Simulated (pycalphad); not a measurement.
Source of the numbers: pycalphad with the COST 507 light-alloy database (1999); pressure 1 atm. The database dates from 1999; later assessments differ in places, in temperatures and in the compounds included. The system is extrapolated from its subsystems; higher-order compounds may be missing. Phase fractions are per mole of atoms.

Q: Give the equilibrium state of Al-1.682Zn-2.164Cu (wt.%) at 625 K.

A: 
```
T = 625.00 K, P = 101325 Pa, N = 1 mol of atoms
G = -21813 J/mol, H = 8435 J/mol, S = 48.40 J/(mol K)  (SER reference)
chemical potentials (J/mol): Al -21225, Zn -43114, Cu -67289
phase             fraction      x(Al)      x(Zn)      x(Cu)
FCC_A1              0.9831     0.9889     0.0072     0.0039
ALCU_THETA          0.0169     0.6702       none     0.3298
```

Q: Give the equilibrium state of Al-1.682Zn-2.164Cu (wt.%) at 900 K.

A: 
```
T = 900.00 K, P = 101325 Pa, N = 1 mol of atoms
G = -36766 J/mol, H = 18080 J/mol, S = 60.94 J/(mol K)  (SER reference)
chemical potentials (J/mol): Al -35941, Zn -74599, Cu -94535
phase             fraction      x(Al)      x(Zn)      x(Cu)
FCC_A1              0.8871     0.9891     0.0062     0.0046
LIQUID              0.1129     0.9391     0.0139     0.0470
```

Database names, with the compositions (at.%) that they take in these runs: ALCU_THETA: Al 67 Cu 33. FCC_A1 is fcc. An entry "none" or "no" means that the model of the phase leaves that element out.
